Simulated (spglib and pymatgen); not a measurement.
```cif
data_Co52In4La24
_chemical_formula_sum 'La24 In4 Co52'
_space_group_name_H-M_alt 'I4/mcm'
_space_group_IT_number 140
_space_group_name_Hall '-I 4 2c'
_cell_length_a 8.06231
_cell_length_b 8.06231
_cell_length_c 23.24016
_cell_angle_alpha 90.000
_cell_angle_beta 90.000
_cell_angle_gamma 90.000
loop_
_atom_site_label
_atom_site_type_symbol
_atom_site_symmetry_multiplicity
_atom_site_Wyckoff_symbol
_atom_site_fract_x
_atom_site_fract_y
_atom_site_fract_z
_atom_site_occupancy
La1 La 16 l 0.16241 0.33759 0.17960 1
La2 La 8 f 0.00000 0.00000 0.10050 1
In1 In 4 a 0.00000 0.00000 0.25000 1
Co1 Co 16 l 0.17701 0.32299 0.05553 1
Co2 Co 16 k 0.21356 0.06451 0.00000 1
Co3 Co 16 l 0.38686 0.11314 0.08776 1
Co4 Co 4 d 0.00000 0.50000 0.00000 1
```

Question: How many optical modes are there at Γ, of which symmetry, and which show in IR and Raman spectra?

Answer: Point group 4/mmm, 40 atoms in the primitive cell, 120 modes. Γ = 9A1g + 7A2g + 5B1g + 8B2g + 14Eg + 5A1u + 10A2u + 8B1u + 4B2u + 18Eu. Acoustic: A2u + Eu. IR active: 9A2u + 17Eu. Raman active: 9A1g + 5B1g + 8B2g + 14Eg. Silent: 7A2g + 5A1u + 8B1u + 4B2u. (Labels as in phonopy's character tables, standard setting.)

Question: Can this crystal be polar, piezoelectric or chiral, and how many independent tensor components has it?

Answer: 
- Point group: 4/mmm
- Centre of inversion: yes
- Chiral (Sohncke) group: no
- Spontaneous polarisation: forbidden
- Dielectric tensor: 2 independent; non-zero ε11, ε22, ε33
- Piezoelectric tensor: all zero
- Elastic tensor: 6 independent; non-zero C11, C12, C13, C22, C23, C33, C44, C55, C66

(Cartesian frame: a along x, b in the xy plane; Voigt indices.)

The structure is the DFT-relaxed one (GGA, GGA+U or r2SCAN) of Materials Project entry mp-1203758. By spglib and pymatgen, symprec 0.01 Å.
